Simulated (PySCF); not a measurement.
Gas-phase reaction: 4 C₃H₈ + 4 C₂H₂ (acetylene) ⇌ 5 C₄H₈ (isobutene)

Method: PySCF energies (xtb for GFN2) plus ideal-gas RRHO corrections (1 bar). The comparison is the NASA 1993 polynomial table, which mixes measured and estimated data. † marks an energy on the PBE0/def2-TZVP geometry and frequencies; other levels use their own. MP2 freezes the core. 6-31G* has spherical d functions here. All species are closed-shell singlets. B3LYP is the form with VWN-RPA correlation. MP2 isn't extrapolated to the basis-set limit; its ΔH°(298 K) is -583.7 kJ in def2-SVP and -567.5 kJ in def2-TZVPP. The harmonic model lacks anharmonicity and excited electronic states, which grow with temperature; levels with a mode under 35 cm⁻¹ are left out. Internal rotation in C₃H₈, C₄H₈ (isobutene) is treated as a harmonic vibration of one conformer, which makes the entropy rough.

```json
[
 {"level": "table", "ΔH°(298 K), kJ": "-579.6", "minus table": "-", "ΔG°(800 K), kJ": "-237.4"},
 {"level": "B3LYP/6-31G*", "ΔH°(298 K), kJ": "-640.1", "minus table": "-60.5", "ΔG°(800 K), kJ": "-289.1"},
 {"level": "GFN2-xTB", "ΔH°(298 K), kJ": "-598.6", "minus table": "-19.0", "ΔG°(800 K), kJ": "-274.4"},
 {"level": "HF/6-31G*", "ΔH°(298 K), kJ": "-564.9", "minus table": "14.7", "ΔG°(800 K), kJ": "-223.2"},
 {"level": "HF/def2-TZVP†", "ΔH°(298 K), kJ": "-526.2", "minus table": "53.4", "ΔG°(800 K), kJ": "-181.9"},
 {"level": "M06-2X/def2-TZVP†", "ΔH°(298 K), kJ": "-590.0", "minus table": "-10.4", "ΔG°(800 K), kJ": "-245.7"},
 {"level": "MP2/def2-SVP†", "ΔH°(298 K), kJ": "-583.7", "minus table": "-4.1", "ΔG°(800 K), kJ": "-239.4"},
 {"level": "MP2/def2-TZVPP†", "ΔH°(298 K), kJ": "-567.5", "minus table": "12.1", "ΔG°(800 K), kJ": "-223.2"},
 {"level": "r2SCAN/def2-TZVP†", "ΔH°(298 K), kJ": "-647.6", "minus table": "-68.0", "ΔG°(800 K), kJ": "-303.3"},
 {"level": "ωB97X-V/def2-TZVP†", "ΔH°(298 K), kJ": "-630.9", "minus table": "-51.3", "ΔG°(800 K), kJ": "-286.6"}
]
```
